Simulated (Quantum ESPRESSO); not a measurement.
```yaml
crystal:
  lattice:
    - [0.00000, 5.41012, 5.41012]
    - [5.41012, 0.00000, 5.41012]
    - [5.41012, 5.41012, 0.00000]
  atoms:
    - { symbol: Rb, position: [0.75000, 0.75000, 0.75000] }
    - { symbol: Rb, position: [0.25000, 0.25000, 0.25000] }
    - { symbol: In, position: [0.50000, 0.50000, 0.50000] }
    - { symbol: Ga, position: [0.00000, 0.00000, 0.00000] }
    - { symbol: Cl, position: [0.73649, 0.26351, 0.26351] }
    - { symbol: Cl, position: [0.26351, 0.73649, 0.73649] }
    - { symbol: Cl, position: [0.26351, 0.73649, 0.26351] }
    - { symbol: Cl, position: [0.73649, 0.26351, 0.73649] }
    - { symbol: Cl, position: [0.26351, 0.26351, 0.73649] }
    - { symbol: Cl, position: [0.73649, 0.73649, 0.26351] }
```
Geometry: a computed entry of the Materials Project; it was not checked against measured cells. It is Rb2InGaCl6 in Fm-3m; whether this form has been observed was not checked. Stability against distortions was not tested.

A lattice sum over point charges, one formal value an element (Rb +1, In +1, Ga +3, Cl -1), with no Sternheimer factor, costs far less than a self-consistent run. Taken along the main axis of each site's self-consistent tensor, it gives:

```csv
site,"V along that axis, point charges (a.u.)"
"Cl (atoms 5, 6, 7, 8, 9, 10)",0.036
```

Q: How do the values of a PBE PAW density (pw.x of a modified build of Quantum ESPRESSO, JTH datasets) with the all-electron reconstruction of Petrilli and co-workers compare?

A: 
```
site  Vzz, PAW (a.u.)  PAW over point charges
----  ---------------  ----------------------
Cl              1.379                      39
```
  Cores are frozen. Against all-electron runs on small test molecules, this scheme's |Vzz| missed by −3 to −9 % on Cl.
